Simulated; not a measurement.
Output of an unnamed-code run (abridged):

```
WARN dft: RAYON_NUM_THREADS=1 ignored (pool sized by the plan → 1); use --threads N
basis.fft_grid_basis auto: the FFT boxes are laid along the combinations [[1, 0, -1], [0, 1, -1], [0, 0, 1]] of the cell's own vectors, 4.229, 4.229 and 13.983 …
Pseudopotentials: kind: paw
Pseudopotential: Ge, paw, valence charge 14
Pseudopotential: Sb, paw, valence charge 15
Pseudopotential: Te, paw, valence charge 16
Crystal: 7 atoms, lattice volume = 213.287 Å³
Basis set: ecut = 420 eV, 4163 PW (Γ), FFT grids on a1−a3, a2−a3, a3, exchange–correlation on 60×60×192 points (8 copies of the dense FFT grid, shifted against one another)
Bands: 65, of which v1, the nominal top of the filled ones, is band 54 counted from 1 (53 counted from 0)
Symmetry: 12 space group operations
Space group: R-3m (ITA 166), of the structure as read, at distance tolerance 6.0e-5 Å
k-points: 19 of 125
Initial density: superposition of atomic densities (chi_scale 0.1, normalization cell, long waves kept (reshape's long-wave potential 0.17 eV rms))
Initial wavefunctions: pseudopotential atomic-orbital guess
Eigensolver: davidson
Functional: x = pbe(κ = 0.804, μ = 0.2195149727645171), c = pbe(β = 0.06672455060314922)
SCF iter   1: F=—  HF=-45185.363598 eV  |F-HF|=—  |Δ(HF+E_count)|=         —  Δρ=1.59e-2  dr2=5.04e0  ethr=3.10e-3  ⟨swp⟩=9.6  Hψ=5276  notcnv=0
all-band conjugate gradients solve this SCF's bands
preconditioner: auto → Kerker (q_TF=auto, 2.436 Å⁻¹)
SCF iter   2: F=—  HF=-45185.199422 eV  |F-HF|=—  |Δ(HF+E_count)|=   1.64e-1  Δρ=1.06e-2  dr2=2.85e0  ethr=3.10e-3  ⟨swp⟩=1.0  Hψ=1425  notcnv=0
SCF iter   3: F=—  HF=-45184.989564 eV  |F-HF|=—  |Δ(HF+E_count)|=   2.10e-1  Δρ=2.95e-3  dr2=1.37e-1  ethr=2.64e-3  ⟨swp⟩=3.3  Hψ=1454  notcnv=0
SCF iter   4: F=—  HF=-45184.985564 eV  |F-HF|=—  |Δ(HF+E_count)|=   4.00e-3  Δρ=1.97e-3  dr2=3.55e-2  ethr=1.27e-4  ⟨swp⟩=2.1  Hψ=1741  notcnv=0  defer=9
SCF iter   5: F=—  HF=-45184.981330 eV  |F-HF|=—  |Δ(HF+E_count)|=   4.23e-3  Δρ=7.86e-4  dr2=1.43e-2  ethr=3.29e-5  ⟨swp⟩=2.0  Hψ=1366  notcnv=0  defer=9
SCF iter   6: F=—  HF=-45184.981187 eV  |F-HF|=—  |Δ(HF+E_count)|=   1.42e-4  Δρ=3.52e-4  dr2=5.60e-4  ethr=1.32e-5  ⟨swp⟩=1.7  Hψ=1334  notcnv=0  defer=9
SCF iter   7: F=—  HF=-45184.981433 eV  |F-HF|=—  |Δ(HF+E_count)|=   2.46e-4  Δρ=1.55e-4  dr2=9.39e-5  ethr=5.19e-7  ⟨swp⟩=2.0  Hψ=2070  notcnv=0  defer=9
SCF iter   8: F=—  HF=-45184.981436 eV  |F-HF|=—  |Δ(HF+E_count)|=   2.99e-6  Δρ=5.58e-5  dr2=2.10e-5  ethr=8.70e-8  ⟨swp⟩=2.0  Hψ=1581  notcnv=0  defer=9
SCF iter   9: F=—  HF=-45184.981449 eV  |F-HF|=—  |Δ(HF+E_count)|=   1.27e-5  Δρ=2.33e-5  dr2=2.80e-6  ethr=1.94e-8  ⟨swp⟩=2.0  Hψ=1576  notcnv=0  defer=9
SCF iter  10: F=—  HF=-45184.981450 eV  |F-HF|=—  |Δ(HF+E_count)|=   1.01e-6  Δρ=7.98e-6  dr2=3.40e-7  ethr=2.59e-9  ⟨swp⟩=2.0  Hψ=1598  notcnv=0  defer=9
SCF iter  11: F=-45184.981450 eV  HF=-45184.981450 eV  |F-HF|=8.26e-9  |Δ(HF+E_count)|=   1.21e-7  Δρ=3.43e-6  dr2=6.43e-8  ethr=9.26e-11  ⟨swp⟩=11.4  Hψ=5607  notcnv=0
SCF 1 converged in 11 iterations: F = -45184.981450 eV  dr2 = 6.43e-8
SCF converged after 11 iterations
Free energy (F): -45184.981450 eV
Harris-Foulkes:  -45184.981450 eV  (|F-HF|=8.26e-9)
Internal energy: -45184.965095 eV  (E = F + TS)
E sigma→0 (E₀):  -45184.973272 eV
Entropy (-TS):   -0.016355 eV (-2.336 meV/atom)
Fermi energy:    9.740726 eV
--- Per-component energies (eV) ---
  E_band       = -1501.500502
  E_kinetic    = 1103.382554
  E_local      = -11827.225606  (includes V_loc(G=0)·N_el)
  E_nonlocal   = 1251.496191
  E_hartree    = 5596.236288
  E_xc         = -760.966044
  E_vxc        = -655.829225  (∫ρ·V_xc dr)
  E_paw        = -29772.007585  (= ΣΔE_a)
  E_vpaw       = -2565.792651  (= ΣTr[D̂ρ^β])
  E_aug_tail   = 0.000649  (compensation charges beyond the density's cutoff)
  E_ewald      = -10775.881542
  E_smearing   = -0.016355  (= −TS)
  E_closure    = 0.000000  (closes the sum)
  Σ components = -45184.981450   (vs F -45184.981450, Δ=0.00e0)
--- Forces (eV/Å), atoms counted from 1 ---
  atom   1  Ge    -0.00000000    -0.00000000     0.00000000
  atom   2  Sb     0.00000000    -0.00000000    -0.95747612
  atom   3  Sb     0.00000000     0.00000000     0.95747612
  atom   4  Te     0.00000000     0.00000000     0.67268868
  atom   5  Te     0.00000000    -0.00000000    -0.67268868
  atom   6  Te     0.00000000    -0.00000000     0.22307197
  atom   7  Te     0.00000000     0.00000000    -0.22307197
  max |Σ_I F_I| component: 1.11e-16 eV/Å
--- Stress (GPa, compression-positive) ---
        2.817991       0.000000       0.000000
        0.000000       2.817991       0.000000
       -0.000000       0.000000       1.796194
  P = ⅓ Tr σ = 2.4774 GPa (24.774 kbar)
  The stress holds the Pulay correction. Without it, at fixed plane waves, as pw.x and ABINIT print it: P = 2.4549 GPa
--- Band table (eV; the first three rows and the last of 19) ---
  k-point 0: bands = ["-27.6761", "-27.6761", "-27.6753", "-27.6753", "-27.6543", "-27.6543", "-27.6509", "-27.6509", "-27.6433", "-27.6426", "-27.1707", "-27.1704", "-27.1600", "-27.1600", "-27.1595", "-27.1595", "-27.1257", "-27.1257", "-27.1257", [...]
  k-point 1: bands = ["-27.6761", "-27.6756", "-27.6752", "-27.6745", "-27.6546", "-27.6544", "-27.6513", "-27.6506", "-27.6428", "-27.6422", "-27.1703", "-27.1701", "-27.1601", "-27.1600", "-27.1597", "-27.1595", "-27.1257", "-27.1256", "-27.1250", [...]
  k-point 2: bands = ["-27.6759", "-27.6750", "-27.6746", "-27.6731", "-27.6551", "-27.6546", "-27.6520", "-27.6503", "-27.6419", "-27.6416", "-27.1697", "-27.1696", "-27.1605", "-27.1602", "-27.1601", "-27.1596", "-27.1256", "-27.1255", "-27.1240", [...]
  k-point 18: bands = ["-27.6761", "-27.6756", "-27.6752", "-27.6745", "-27.6546", "-27.6544", "-27.6513", "-27.6506", "-27.6428", "-27.6422", "-27.1703", "-27.1701", "-27.1601", "-27.1600", "-27.1597", "-27.1595", "-27.1257", "-27.1256", [...]
```

The structure:

```xyz
7
Lattice="2.1147 1.2209 13.7680 -2.1147 1.2209 13.7680 0.0000 -2.4419 13.7680" Properties=species:S:1:pos:R:3 pbc="T T T"
Ge     0.0000     0.0000     0.0000
Sb     0.0000     0.0000    17.6491
Sb     0.0000     0.0000    23.6547
Te     0.0000     0.0000     5.4810
Te     0.0000     0.0000    35.8228
Te     0.0000     0.0000    11.9699
Te     0.0000     0.0000    29.3340
```

Problem. Reconstruct the input of this run.

Solution. Other spellings and defaults could give the same log, and not every line can be read from it. The input that was run (DFT, PBE, plane waves, PAW files):

Input for the unnamed code:
```yaml
# Ge(SbTe2)2
crystal:
  lattice:
    - [2.114718, 1.220933, 13.767950]
    - [-2.114718, 1.220933, 13.767950]
    - [0.000000, -2.441866, 13.767950]
  atoms:
    - { symbol: Ge, position: [0.000000, 0.000000, 0.000000] }
    - { symbol: Sb, position: [0.427300, 0.427300, 0.427300] }
    - { symbol: Sb, position: [0.572700, 0.572700, 0.572700] }
    - { symbol: Te, position: [0.132700, 0.132700, 0.132700] }
    - { symbol: Te, position: [0.867300, 0.867300, 0.867300] }
    - { symbol: Te, position: [0.289800, 0.289800, 0.289800] }
    - { symbol: Te, position: [0.710200, 0.710200, 0.710200] }
basis:
  ecutwfc: 420.0
kpoints:
  mp_grid:
    grid: [5, 5, 5]
hamiltonian:
  xc: pbe
  pseudopotentials:
    paw: { folder: ./paw }
    kind: paw
scf:
  occupations:
    method: fermi_dirac
    width: 0.1
output:
  forces: true
  eigenvalues: true
  stress: true
```

The starting cell was generated: these elements placed on a structure prototype, without a prior relaxation; it need not be a known phase or ordering of this composition. Its lattice was rescaled by a random factor within 2.5 % of one. Spin-orbit coupling is off. The unnamed code's pressure includes its estimate of the finite-basis (Pulay) stress. A gap is left out here, as mesh or smearing make it unsure.

The unnamed code is a program for electronic structure.
